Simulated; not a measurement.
Stretching the Si1–F2 bond in SiF (multiplicity 2 held). Energies count from the point at 1.619 Å.


Signs of static correlation in cc-pV(D+d)Z, from runs.

```csv
R (Å),T1 of restricted CCSD,⟨S²⟩ of UHF,largest double amplitude of restricted CCSD
1.295,0.017,0.769,0.110
1.457,0.019,0.770,0.109
1.619,0.022,0.770,0.105
1.781,0.025,0.770,0.096
1.943,0.028,0.770,0.078
2.185,(withheld),0.768,0.088
2.428,0.043,(withheld),0.118
2.833,0.069,1.639,0.201
3.238,0.170,1.727,0.287
3.723,0.366,1.764,0.146
4.371,0.504,1.764,0.180
5.180,0.560,1.764,0.202
6.475,0.541,1.764,0.197
```

Task: What belongs in the gaps?

Result: 
- 2.185, T1 of restricted CCSD: 0.035
- 2.428, ⟨S²⟩ of UHF: 1.065

Doubts at one or more of the structures used: T1 above 0.05 (RO-CCSD(T)/cc-pV(D+d)Z, U-CCSD(T)/cc-pV(D+d)Z); a restricted determinant that unrestricted orbitals would lower (RO-CCSD(T)/cc-pV(D+d)Z); other coupled-cluster roots lie near (RO-CCSD(T)/cc-pV(D+d)Z, U-CCSD(T)/cc-pV(D+d)Z); a spin-contaminated determinant (U-CCSD(T)/cc-pV(D+d)Z).
